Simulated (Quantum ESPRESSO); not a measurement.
```xyz
10
Lattice="0.0000 6.0861 6.0861 6.0861 0.0000 6.0861 6.0861 6.0861 0.0000" Properties=species:S:1:pos:R:3 pbc="T T T"
Cs     9.1292     9.1292     9.1292
Cs     3.0431     3.0431     3.0431
Rb     6.0861     6.0861     6.0861
Y      0.0000     0.0000     0.0000
Br     2.8003     6.0861     6.0861
Br     9.3719     6.0861     6.0861
Br     6.0861     2.8003     6.0861
Br     6.0861     9.3719     6.0861
Br     6.0861     6.0861     2.8003
Br     6.0861     6.0861     9.3719
```
The geometry is a computed Materials Project entry, not a measured one. It is Cs2RbYBr6 in Fm-3m; whether this form has been observed was not checked. Stability against distortions was not tested. The run has no spin polarisation.

A lattice sum over point charges, one formal value an element (Cs +1, Rb +1, Y +3, Br -1), with no Sternheimer factor, costs far less than a self-consistent run. Taken along the main axis of each site's self-consistent tensor, it gives:

```csv
site,"V along that axis, point charges (a.u.)"
"Br (atoms 5, 6, 7, 8, 9, 10)",0.035
```

Q: How do the values of a PBE PAW density (pw.x of a modified build of Quantum ESPRESSO, JTH datasets) with the all-electron reconstruction of Petrilli and co-workers compare?

A: 
```csv
site,"Vzz, PAW (a.u.)",PAW over point charges
Br,0.799,23
```
  Cores are frozen. Against all-electron runs on small test molecules, this scheme's |Vzz| missed by −5 % on Br.
